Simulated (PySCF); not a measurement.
Gas-phase reaction: 2 NO ⇌ N2 + 2 O

Method: PySCF energies plus ideal-gas RRHO corrections (1 bar). The comparison is the NASA 1993 polynomial table, which mixes measured and estimated data. † marks an energy on the PBE0/def2-TZVP geometry and frequencies; other levels use their own. CCSD(T) freezes the core. Open shells (unrestricted): NO (multiplicity 2, electronic degeneracy 4), O (multiplicity 3, electronic degeneracy 9); the rest are closed-shell singlets. Spin-orbit splitting is ignored; it lowers the true energy and changes the entropy of NO, O. CCSD(T) isn't extrapolated to the basis-set limit; its ΔH°(298 K) is 272.0 kJ in def2-SVP and 286.8 kJ in def2-TZVPP. The harmonic model lacks anharmonicity and excited electronic states, which grow with temperature; levels with a mode under 35 cm⁻¹ are left out.

| level | ΔH°(298 K), kJ | minus table | ΔG°(1800 K), kJ |
|---|---|---|---|
| table | 315.8 | - | 132.6 |
| BLYP/def2-TZVP† | 380.6 | 64.8 | 195.8 |
| CCSD(T)/def2-SVP† | 272.0 | -43.8 | 87.2 |
| M06-2X/def2-TZVP† | 315.4 | -0.4 | 130.6 |
| PBE/def2-SVP | 441.4 | 125.6 | 257.4 |
| PBE/def2-TZVP† | 415.0 | 99.2 | 230.1 |
| PBE0/def2-SVP† | 353.5 | 37.7 | 168.7 |
| PBE0/def2-TZVP | 334.8 | 19.0 | 149.9 |
| r2SCAN/def2-TZVP† | 347.6 | 31.8 | 162.7 |
| LDA/def2-TZVP† | 539.4 | 223.6 | 354.6 |
| ωB97M-V/def2-TZVP† | 325.4 | 9.6 | 140.6 |
| ωB97X-V/def2-TZVP† | 344.6 | 28.8 | 159.8 |
